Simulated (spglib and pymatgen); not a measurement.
# Hf9CoRe4 in P6₃/mmc

Space group P6₃/mmc (No. 194); a = b = 8.5655 Å, c = 8.4780 Å, α = β = 90.00°, γ = 120.00°

```json
[
 {"atom": "Hf", "site": "12k", "symmetry": ".m.", "x": "0.1996", "y": "0.3993", "z": "0.0578"},
 {"atom": "Hf", "site": "6h", "symmetry": "mm2", "x": "0.5410", "y": "0.0820", "z": "0.2500"},
 {"atom": "Co", "site": "2c", "symmetry": "-6m2", "x": "0.3333", "y": "0.6667", "z": "0.2500"},
 {"atom": "Re", "site": "6h", "symmetry": "mm2", "x": "0.2215", "y": "0.1108", "z": "0.2500"},
 {"atom": "Re", "site": "2a", "symmetry": "-3m.", "x": "0.0000", "y": "0.0000", "z": "0.0000"}
]
```

Question: What layers does a cut along (001) meet, and what is the surface unit cell?

Answer: Surface mesh 8.566 Å × 8.566 Å, angle 120.0°, area 63.54 Å². The stacking repeats (up to a lateral shift) every 8.478 Å. Layers (atoms within 0.1 Å grouped), per mesh:

```
layer  height (Å)       atoms  gap to next (Å)
-----  ----------  ----------  ---------------
1            0.00  Co Hf3 Re3             1.63
2            1.63         Hf3             0.49
3            2.12          Re             0.49
4            2.61         Hf3             1.63
5            4.24  Co Hf3 Re3             1.63
6            5.87         Hf3             0.49
7            6.36          Re             0.49
8            6.85         Hf3             1.63
```

Coordinates from mp-1193334 of the Materials Project (computed, not measured). By spglib and pymatgen, symprec 0.01 Å.
